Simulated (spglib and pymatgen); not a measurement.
Space group P4/mbm (No. 127); a = 7.375 Å, b = 7.375 Å, c = 4.387 Å, α = 90.00°, β = 90.00°, γ = 90.00°

```tsv
atom	site	symmetry	x	y	z
Yb	4h	m.2m	0.1760	0.3240	0.5000
Sn	2a	4/m..	0.0000	0.0000	0.0000
Ge	4g	m.2m	0.3804	0.1196	0.0000
```

Task: Which lines does a powder of this crystal give with Mo Kα radiation (λ = 0.71073 Å)?

Result: Simulated powder pattern, Mo Kα, λ = 0.71073 Å (kinematic, ideal powder, no thermal factors, no anomalous dispersion; the 30 strongest lines at most, above 1 %, up to 2θ = 45°):

```
2θ (°)  d (Å)  I/Imax (%)    hkl
------  -----  ----------  -----
12.15   3.357         8.5  (111)
12.37   3.298          15  (210)
14.46   2.823          54  (201)
15.49   2.636         100  (211)
15.67   2.608          12  (220)
17.53   2.332          34  (310)
18.65   2.194          24  (002)
20.01   2.045         5.6  (320)
22.44   1.827         6.8  (212)
22.92   1.789          14  (410)
23.59   1.738         5.3  (330)
24.44   1.679         7.0  (222)
24.78   1.656          19  (411)
25.41   1.616          17  (331)
25.70   1.598          24  (312)
27.48   1.496         4.5  (322)
29.71   1.386          13  (412)
29.99   1.374          13  (511)
30.24   1.362         5.1  (332)
30.31   1.359         7.0  (203)
30.83   1.337          15  (213)
31.55   1.307         8.5  (521)
32.63   1.265         4.2  (530)
36.59   1.132         5.7  (413)
36.76   1.127         6.5  (621)
37.03   1.119         5.2  (333)
37.85   1.096         5.2  (532)
38.71   1.072         4.9  (602)
40.43   1.028         4.8  (513)
41.96   0.993         4.8  (314)
```

Coordinates from mp-1078202 of the Materials Project (computed, not measured). Worked out with spglib and pymatgen to 0.01 Å.
